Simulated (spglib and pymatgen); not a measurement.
CdHgAsBr in Pmma

Space group Pmma (No. 51); a = 11.0642 Å, b = 4.8049 Å, c = 10.2127 Å, α = 90.00°, β = 90.00°, γ = 90.00°

```tsv
atom	site	symmetry	x	y	z
Cd	4i	.m.	0.0773	0.0000	0.2806
Hg	2f	mm2	0.2500	0.5000	0.7404
Hg	2b	.2/m.	0.0000	0.5000	0.0000
As	4j	.m.	0.0200	0.5000	0.7503
Br	2e	mm2	0.2500	0.0000	0.4748
Br	2e	mm2	0.2500	0.0000	0.0752
```

**Question.** Expand the sites to the full conventional cell.

**Answer.** 16 atoms, in fractional coordinates:

```json
[
 {"atom": "Cd", "x": "0.0773", "y": "0.0000", "z": "0.2806"},
 {"atom": "Cd", "x": "0.4227", "y": "0.0000", "z": "0.2806"},
 {"atom": "Cd", "x": "0.5773", "y": "0.0000", "z": "0.7194"},
 {"atom": "Cd", "x": "0.9227", "y": "0.0000", "z": "0.7194"},
 {"atom": "Hg", "x": "0.2500", "y": "0.5000", "z": "0.7404"},
 {"atom": "Hg", "x": "0.7500", "y": "0.5000", "z": "0.2596"},
 {"atom": "Hg", "x": "0.0000", "y": "0.5000", "z": "0.0000"},
 {"atom": "Hg", "x": "0.5000", "y": "0.5000", "z": "0.0000"},
 {"atom": "As", "x": "0.0200", "y": "0.5000", "z": "0.7503"},
 {"atom": "As", "x": "0.4800", "y": "0.5000", "z": "0.7503"},
 {"atom": "As", "x": "0.5200", "y": "0.5000", "z": "0.2497"},
 {"atom": "As", "x": "0.9800", "y": "0.5000", "z": "0.2497"},
 {"atom": "Br", "x": "0.2500", "y": "0.0000", "z": "0.4748"},
 {"atom": "Br", "x": "0.7500", "y": "0.0000", "z": "0.5252"},
 {"atom": "Br", "x": "0.2500", "y": "0.0000", "z": "0.0752"},
 {"atom": "Br", "x": "0.7500", "y": "0.0000", "z": "0.9248"}
]
```

The structure is the DFT-relaxed one (GGA, GGA+U or r2SCAN) of Materials Project entry mp-569454. By spglib and pymatgen, symprec 0.01 Å.
